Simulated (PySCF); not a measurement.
Gas-phase reaction: 2 AlH2Cl + H2 = Al2H6 + 2 Cl

Method: PySCF energies plus ideal-gas RRHO corrections (1 bar). † marks an energy on the PBE0/def2-TZVP geometry and frequencies; other levels use their own. 6-31G* has spherical d functions here. Open shells (unrestricted): Cl (multiplicity 2); the rest are closed-shell singlets. Spin-orbit splitting is ignored; it lowers the true energy and changes the entropy of Cl. AlH2Cl, Al2H6: computed as isolated molecules; such fragments, hydroxides, amides, oligomers or adducts are transient or little studied in the gas.

HF/6-31G* gives ΔH°(298 K) = 455 kJ.

Question: What do HF/def2-TZVP†, ωB97X-V/def2-TZVP†, PBE0/def2-QZVP† give?

Answer: HF/def2-TZVP†: 468 kJ; ωB97X-V/def2-TZVP†: 586 kJ; PBE0/def2-QZVP†: 581 kJ. For scale, ΔH°(298 K) is 455 kJ at this level, 599 kJ at ωB97M-V/def2-TZVP†, and runs from 455 to 637 kJ over the 19 levels computed († marks an energy on the PBE0/def2-TZVP geometry).
